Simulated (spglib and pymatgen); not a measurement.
# Cu2As in P4/nmm

Space group P4/nmm, origin choice 1 (No. 129); a = b = 3.774 Å, c = 5.879 Å, α = β = γ = 90.00°

```json
[
 {"atom": "Cu", "site": "2a", "symmetry": "-4m2", "x": "0.0000", "y": "0.0000", "z": "0.0000"},
 {"atom": "Cu", "site": "2c", "symmetry": "4mm", "x": "0.5000", "y": "0.0000", "z": "0.3000"},
 {"atom": "As", "site": "2c", "symmetry": "4mm", "x": "0.0000", "y": "0.5000", "z": "0.2870"}
]
```

The cell is strained by -2 % along [110]; perpendicular directions and fractional coordinates are kept.

**Question.** Which space group has the crystal after this change?

**Answer.** Orthorhombic, point group mmm (order 8, from 16), Pearson symbol oS12. Sites in one of the equivalent settings:

Space group Cmme (No. 67); a = 5.2299 Å, b = 5.3366 Å, c = 5.8794 Å, α = β = γ = 90.00°

```tsv
atom	site	symmetry	x	y	z
Cu	4a	222	0.2500	0.0000	0.0000
Cu	4g	mm2	0.0000	0.2500	0.7000
As	4g	mm2	0.0000	0.2500	0.2870
```

The structure is the DFT-relaxed one (GGA, GGA+U or r2SCAN) of Materials Project entry mp-7474. Worked out with spglib and pymatgen to 0.01 Å.
